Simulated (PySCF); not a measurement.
Delta-SCF ions had no search for a lower state. Excitations are Tamm–Dancoff values on a coarser integration grid. The basis has no diffuse functions, so Rydberg states are missing or too high.

Z-matrix (Å, degrees):
```
C
C 1 1.3545
H 1 1.0839 2 122.96
H 2 1.0840 1 121.33 3 0.00
H 2 1.0856 4 117.02 1 180.00
C 1 1.4068 3 119.03 2 -180.00
O 6 1.2835 1 119.73 3 0.02
H 7 0.9767 6 114.18 1 -179.99
H 6 1.0903 7 119.00 8 0.01
```
Charge +1, spin multiplicity 1.

Q: Give the total energy, vertical ionisation energy (Delta-SCF), S1–T1 gap (TDA), HOMO, T1 excitation (TDA), brightest of the four lowest singlets (TDA), S1 excitation (TDA) and HOMO–LUMO gap at the level PySCF with PBE-D3(BJ)/def2-TZVP // TPSSh-D3(BJ)/def2-TZVP.

A: 
```
Item                                                Value
-------------------------------------------  ------------
total energy                                 -192.0781 Ha
vertical ionisation energy (Delta-SCF)           17.14 eV
S1–T1 gap (TDA)                                   2.17 eV
HOMO                                            -13.63 eV
T1 excitation (TDA)                               3.09 eV
brightest of the four lowest singlets (TDA)       6.44 eV
S1 excitation (TDA)                               5.26 eV
HOMO–LUMO gap                                     3.80 eV
```
